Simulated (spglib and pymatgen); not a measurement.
Hf₃Sn in Pm-3m

Space group Pm-3m (No. 221); a = 4.412 Å, b = 4.412 Å, c = 4.412 Å, α = 90.00°, β = 90.00°, γ = 90.00°

```tsv
atom	site	symmetry	x	y	z
Hf	3c	4/mm.m	0.0000	0.5000	0.5000
Sn	1a	m-3m	0.0000	0.0000	0.0000
```

Task: What layers does a cut along (111) meet, and what is the surface unit cell?

Result: Surface mesh 6.240 Å × 6.240 Å, angle 120.0°, area 33.72 Å². The stacking repeats (up to a lateral shift) every 2.547 Å. Layers (atoms within 0.1 Å grouped), per mesh:

```tsv
layer	height (Å)	atoms	gap to next (Å)
1	0.00	Sn Hf3	2.55
```

Coordinates from mp-1184558 of the Materials Project (computed, not measured). Worked out with spglib and pymatgen to 0.01 Å.
